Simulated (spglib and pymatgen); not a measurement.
## Pr₃BWO₉: a form to analyse

An unreduced description of a crystal follows.

```
CELL_PARAMETERS angstrom
     -4.42490     7.66414    -5.63100
     13.27469    -7.66414     5.63100
      4.42490    -7.66414     0.00000
ATOMIC_POSITIONS crystal
  B  0.45355 0.61203 0.45811
  B  0.95355 0.61203 0.95811
  O  0.28703 0.43766 0.51282
  O  0.46815 0.22900 0.71881
  O  0.30827 0.14364 0.04539
  O  0.74505 0.08042 0.01705
  O  0.98088 0.81625 0.31283
  O  0.91454 0.56517 0.83845
  O  0.83389 0.48452 0.14033
  O  0.83122 0.09207 0.73877
  O  0.01249 0.34786 0.07700
  O  0.13577 0.78640 0.91910
  O  0.04083 0.87620 0.98544
  O  0.48811 0.74896 0.83578
  O  0.50826 0.65889 0.59347
  O  0.07244 0.40781 0.74961
  O  0.71425 0.47510 0.37570
  O  0.37114 0.13199 0.47271
  O  0.73421 0.99506 0.49267
  O  0.58891 0.73954 0.29159
  Pr 0.34124 0.33671 0.97828
  Pr 0.97372 0.96919 0.53928
  Pr 0.75940 0.25487 0.20296
  Pr 0.39188 0.88735 0.76396
  Pr 0.53472 0.53019 0.34580
  Pr 0.19840 0.69387 0.39644
  W  0.90711 0.94536 0.91167
  W  0.74045 0.27869 0.74500
```

Q: Find the space group, the conventional cell and the occupied Wyckoff positions.

A: Hexagonal, point group 6, Pearson symbol hP28; the primitive cell holds 28 atoms. Sites, in one of the equivalent choices of origin:

Space group P6₃ (No. 173); a = b = 8.8498 Å, c = 5.6310 Å, α = β = 90.00°, γ = 120.00°

| atom | site | symmetry | x | y | z |
|---|---|---|---|---|---|
| Pr | 6c | 1 | 0.3572 | 0.0818 | 0.2016 |
| B | 2a | 3.. | 0.0000 | 0.0000 | 0.3646 |
| W | 2b | 3.. | 0.3333 | 0.6667 | 0.2444 |
| O | 6c | 1 | 0.1275 | 0.1744 | 0.3567 |
| O | 6c | 1 | 0.2042 | 0.4684 | 0.0415 |
| O | 6c | 1 | 0.1369 | 0.5200 | 0.4670 |

The structure is the DFT-relaxed one (GGA, GGA+U or r2SCAN) of Materials Project entry mp-558051. Analysis: spglib and pymatgen, 0.01 Å.
